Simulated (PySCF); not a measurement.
Gas-phase reaction: SnF2 + 2 H2 → SnH3F + HF

Computed with PySCF and rigid-rotor harmonic-oscillator thermochemistry at 1 bar. † marks an energy on the PBE0/def2-TZVP geometry and frequencies; other levels use their own. All species are closed-shell singlets. Sn: scalar-relativistic def2 core potential, no spin-orbit coupling. SnH3F: computed as isolated molecules; such fragments, hydroxides, amides, oligomers or adducts are transient or little studied in the gas.

ωB97X-V/def2-TZVP† gives ΔH°(298 K) = 90 kJ.

What do BLYP/def2-TZVP†, PBE/def2-SVP, PBE0/def2-TZVP give?

BLYP/def2-TZVP†: 154 kJ; PBE/def2-SVP: 109 kJ; PBE0/def2-TZVP: 87 kJ. For scale, ΔH°(298 K) is 90 kJ at this level, 96 kJ at ωB97M-V/def2-TZVP†, and runs from 68 to 237 kJ over the 18 levels computed.
